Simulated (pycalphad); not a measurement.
## Phase fractions of Mg-71.48Al (wt.%)

All values are pycalphad results on the COST 507 light-alloy database (1999) (1 atm), not direct measurements. The data set is of 1999 and partly superseded. Phase fractions are per mole of atoms. Kinetics are ignored, which matters at the lower temperatures.

```tsv
T (°C)	LIQUID	FCC_A1	ALMG_BETA
527	1.000	-	-
477	0.894	0.106	-
427	-	0.341	0.659
377	-	0.300	0.700
327	-	0.272	0.728
277	-	[?]	[?]
227	-	[?]	[?]
177	-	0.228	0.772
127	-	0.221	0.779
77	-	0.216	0.784
```

**Question.** Complete the blanks.

**Answer.** 
- 277, FCC_A1: 0.253
- 277, ALMG_BETA: 0.747
- 227, FCC_A1: 0.239
- 227, ALMG_BETA: 0.761

Database names, with the compositions (at.%) that they take in these runs: ALMG_BETA: Al 61 Mg 39. FCC_A1 is fcc.
